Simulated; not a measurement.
Input (CCSD(T)/aug-cc-pV(D+d)Z):
A basis named .json is the Basis Set Exchange file of that set.

Input for the program:
```yaml
crystal:
  periodic: [false, false, false]
  atoms:
    - {symbol: Al, position_ang: [0.00000000, 0.00000000, 0.00000000]}
    - {symbol: H, position_ang: [0.00000000, 0.00000000, 1.54907605]}
    - {symbol: H, position_ang: [-0.00000000, -0.00000000, -1.54907605]}
basis:
  gaussian:
    orbitals: aug-cc-pV_D+d_Z.json
total_charge: 1
magnetization: {spin_polarized: false}
correlation: {method: ccsd_t, electrons: outside_noble_gas}
output: {forces: true}
```

End of the output:

```
integrals: 0.02 GiB planned
508 factors; integrals over basis functions are off by at most 6.8e-4 eV
mean field: 0.08 GiB planned
mean field evaluation 1: about -6606.1266 eV, gradient 7.4e0 eV
mean field evaluation 2: about -6606.1256 eV, gradient 7.4e0 eV
mean field evaluation 4: about -6606.4404 eV, gradient 1.8e-1 eV
mean field evaluation 8: about -6606.4408 eV, gradient 2.3e-4 eV
mean field -6606.44077227 eV, -242.7822203747 hartree, gradient 3.4e-7 eV, S^2 0.000000; 0 other end points of the search recorded, 0 dependent functions left out
5 core orbitals not correlated
reference -6606.44077227 eV, -242.7822203747 hartree; 2, 2 occupied and 43, 43 virtual orbitals, 508 factors
densities: 0.09 GiB planned
second order -1.42196191 eV of doubles, -0.00000000 eV of singles
coupled cluster: 0.08 GiB planned
cycle   1  -1.75672706 eV  change   -3.3e-1 eV  update   4.6e-2
cycle   2  -1.90525582 eV  change   -1.5e-1 eV  update   1.8e-2
cycle   3  -1.90912187 eV  change   -3.9e-3 eV  update   4.6e-3
cycle   4  -1.90978096 eV  change   -6.6e-4 eV  update   1.5e-3
cycle   5  -1.90979461 eV  change   -1.4e-5 eV  update   4.7e-4
cycle   6  -1.90976984 eV  change    2.5e-5 eV  update   1.1e-4
cycle   7  -1.90980621 eV  change   -3.6e-5 eV  update   2.2e-5
cycle   8  -1.90981074 eV  change   -4.5e-6 eV  update   6.0e-6
cycle   9  -1.90980831 eV  change    2.4e-6 eV  update   1.1e-6
perturbative correction -0.01677260 eV, -0.0006163817 hartree
the calculation of the forces begins
mean field evaluation 16: about -6606.4418 eV, gradient 3.0e-2 eV
Total energy: -6608.36735319 eV, -242.8530209173 hartree
Atom 0 at     0.000000     0.000000     0.000000 Å, force     0.000000     0.000000    -0.000000 eV/Å
Atom 1 at     0.000000     0.000000     1.549076 Å, force    -0.000000    -0.000000     0.072256 eV/Å
Atom 2 at    -0.000000    -0.000000    -1.549076 Å, force     0.000000     0.000000    -0.072256 eV/Å
Dipole moment:    -0.000000     0.000000     0.000000 e Å
```
